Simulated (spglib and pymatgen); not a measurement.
Space group P6₃/mmc (No. 194); a = b = 6.620 Å, c = 4.953 Å, α = β = 90.00°, γ = 120.00°

```json
[
 {"atom": "Y", "site": "2c", "symmetry": "-6m2", "x": "0.3333", "y": "0.6667", "z": "0.2500"},
 {"atom": "Hg", "site": "6h", "symmetry": "mm2", "x": "0.3303", "y": "0.1652", "z": "0.2500"}
]
```

How many optical modes are there at Γ, of which symmetry, and which show in IR and Raman spectra?

Point group 6/mmm, 8 atoms in the primitive cell, 24 modes. Γ = A1g + A2g + 2B1g + E1g + 3E2g + 2A2u + B1u + B2u + 3E1u + E2u. Acoustic: A2u + E1u. IR active: A2u + 2E1u. Raman active: A1g + E1g + 3E2g. Silent: A2g + 2B1g + B1u + B2u + E2u. (Labels as in phonopy's character tables, standard setting.)

Structure: Materials Project mp-30726, relaxed with DFT. (spglib and pymatgen; tolerance 0.01 Å.)
